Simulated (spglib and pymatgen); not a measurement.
**Ca₂Sb₄Pd₃ in I4/mmm**

Space group I4/mmm (No. 139); a = 4.515 Å, b = 4.515 Å, c = 42.297 Å, α = 90.00°, β = 90.00°, γ = 90.00°

```
atom  site  symmetry       x       y       z
----  ----  --------  ------  ------  ------
Ca      4e       4mm  0.0000  0.0000  0.1875
Ca      4e       4mm  0.0000  0.0000  0.0555
Sb      8g      2mm.  0.0000  0.5000  0.1182
Sb      4e       4mm  0.0000  0.0000  0.2844
Sb      4e       4mm  0.0000  0.0000  0.4628
Pd      4e       4mm  0.0000  0.0000  0.3461
Pd      4d      -4m2  0.0000  0.5000  0.2500
Pd      4c      mmm.  0.0000  0.5000  0.0000
```

Problem. Decompose the zone-centre vibrations into irreducible representations and say which are IR or Raman active.

Solution. Point group 4/mmm, 18 atoms in the primitive cell, 54 modes. Γ = 6A1g + 2B1g + 8Eg + 8A2u + 2B2u + 10Eu. Acoustic: A2u + Eu. IR active: 7A2u + 9Eu. Raman active: 6A1g + 2B1g + 8Eg. Silent: 2B2u. (Labels as in phonopy's character tables, standard setting.)

Problem. Can this crystal be polar, piezoelectric or chiral, and how many independent tensor components has it?

Solution. 
```
Property                                                                               Result
------------------------  -------------------------------------------------------------------
Point group                                                                             4/mmm
Centre of inversion                                                                       yes
Chiral (Sohncke) group                                                                     no
Spontaneous polarisation                                                            forbidden
Dielectric tensor                                       2 independent; non-zero ε11, ε22, ε33
Piezoelectric tensor                                                                 all zero
Elastic tensor            6 independent; non-zero C11, C12, C13, C22, C23, C33, C44, C55, C66
```

(Cartesian frame: a along x, b in the xy plane; Voigt indices.)

Coordinates from mp-571215 of the Materials Project (computed, not measured). By spglib and pymatgen, symprec 0.01 Å.
